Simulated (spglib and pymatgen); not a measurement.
Ce5(FeB3)2: one structure

This cell was written in a non-standard basis with a shifted origin.

```
CELL_PARAMETERS angstrom
     -2.65700    -1.53402    15.91630
      0.00000    -3.06804     7.95815
      2.65700     1.53402     7.95815
ATOMIC_POSITIONS crystal
  B  0.87390 0.04682 0.48389
  B  0.87390 0.71503 0.81569
  B  0.54210 0.04682 0.14748
  B  0.21031 0.71041 0.14748
  B  0.54210 0.71041 0.48389
  B  0.21031 0.04221 0.81569
  Ce 0.62789 0.37862 0.90148
  Ce 0.78932 0.37862 0.06291
  Ce 0.04210 0.37862 0.31569
  Ce 0.45632 0.37862 0.72990
  Ce 0.29488 0.37862 0.56847
  Fe 0.15892 0.37862 0.43251
  Fe 0.92528 0.37862 0.19887
```

Question: What is the symmetry of this crystal? Give space group, standard cell and sites.

Answer: Trigonal, point group -3m, Pearson symbol hR13; the primitive cell holds 13 atoms. Sites, in one of the equivalent choices of origin:

Space group R-3m, hexagonal axes (No. 166); a = b = 5.314 Å, c = 23.874 Å, α = β = 90.00°, γ = 120.00°

```csv
atom,site,symmetry,x,y,z
Ce,3a,-3m,0.0000,0.0000,0.0000
Ce,6c,3m,0.0000,0.0000,0.2528
Ce,6c,3m,0.0000,0.0000,0.4142
Fe,6c,3m,0.0000,0.0000,0.1168
B,18g,.2,0.3318,0.3318,0.5000
```

The structure is the DFT-relaxed one (GGA, GGA+U or r2SCAN) of Materials Project entry mp-1105171. Analysis: spglib and pymatgen, 0.01 Å.
